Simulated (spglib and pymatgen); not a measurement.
## Ba₅Ta₂Cl₂O₉: a form to analyse

This cell was written in a non-standard basis with a shifted origin.

```
Ba5Ta2Cl2O9
1.0
    6.04537     0.00000    25.09961
   -9.06806     5.23544     0.00000
   -9.06806     5.23544    25.09961
Ba Cl O Ta
10 4 18 4
Direct
  0.60834   0.57567   0.27004
  0.60834   0.98687   0.19217
  0.60834   0.98525   0.86046
  0.60834   0.40900   0.77004
  0.60834   0.81858   0.36046
  0.60834   0.73141   0.11430
  0.60834   0.32183   0.52388
  0.60834   0.56474   0.61430
  0.60834   0.15354   0.69217
  0.60834   0.15516   0.02388
  0.60834   0.69016   0.48888
  0.60834   0.45025   0.39546
  0.60834   0.85683   0.98888
  0.60834   0.28358   0.89546
  0.12258   0.76749   0.58296
  0.09410   0.56285   0.11144
  0.60834   0.88715   0.78714
  0.60834   0.67237   0.69217
  0.16485   0.58105   0.63566
  0.60834   0.46803   0.19217
  0.05183   0.91152   0.74868
  0.12258   0.91563   0.27290
  0.60834   0.07709   0.59720
  0.12258   0.57755   0.77290
  0.09410   0.22477   0.61144
  0.05183   0.55935   0.24868
  0.60834   0.06331   0.28714
  0.12258   0.10557   0.08296
  0.60834   0.25325   0.09720
  0.09410   0.37291   0.30138
  0.09410   0.03483   0.80138
  0.16485   0.22888   0.13566
  0.60834   0.88061   0.63176
  0.60834   0.38061   0.13176
  0.60834   0.25979   0.25258
  0.60834   0.75979   0.75258
```

Problem. Find the space group, the conventional cell and the occupied Wyckoff positions.

Solution. Hexagonal, point group 6/mmm, Pearson symbol hP36; the primitive cell holds 36 atoms. Sites, in one of the equivalent choices of origin:

Space group P6₃/mmc (No. 194); a = 6.0454 Å, b = 6.0454 Å, c = 25.0996 Å, α = 90.00°, β = 90.00°, γ = 120.00°

```tsv
atom	site	symmetry	x	y	z
Ba	4f	3m.	0.3333	0.6667	0.0817
Ba	4f	3m.	0.6667	0.3333	0.1721
Ba	2c	-6m2	0.3333	0.6667	0.2500
Ta	4e	3m.	0.0000	0.0000	0.1896
Cl	4f	3m.	0.6667	0.3333	0.0467
O	12k	.m.	0.1619	0.3238	0.1550
O	6h	mm2	0.2957	0.1478	0.2500
```

Structure: Materials Project mp-559378, relaxed with DFT. Worked out with spglib and pymatgen to 0.01 Å.
